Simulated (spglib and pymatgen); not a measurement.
Space group P6₃/mmc (No. 194); a = b = 3.529 Å, c = 13.667 Å, α = β = 90.00°, γ = 120.00°

| atom | site | symmetry | x | y | z |
|---|---|---|---|---|---|
| Cs | 2d | -6m2 | 0.6667 | 0.3333 | 0.2500 |
| Dy | 2a | -3m. | 0.0000 | 0.0000 | 0.0000 |
| O | 4f | 3m. | 0.3333 | 0.6667 | 0.0822 |

### Question
How many optical modes are there at Γ, of which symmetry, and which show in IR and Raman spectra?

### Answer
Point group 6/mmm, 8 atoms in the primitive cell, 24 modes. Γ = A1g + 2B1g + E1g + 2E2g + 3A2u + 2B2u + 3E1u + 2E2u. Acoustic: A2u + E1u. IR active: 2A2u + 2E1u. Raman active: A1g + E1g + 2E2g. Silent: 2B1g + 2B2u + 2E2u. (Labels as in phonopy's character tables, standard setting.)

Structure: Materials Project mp-754138, relaxed with DFT. (spglib and pymatgen; tolerance 0.01 Å.)
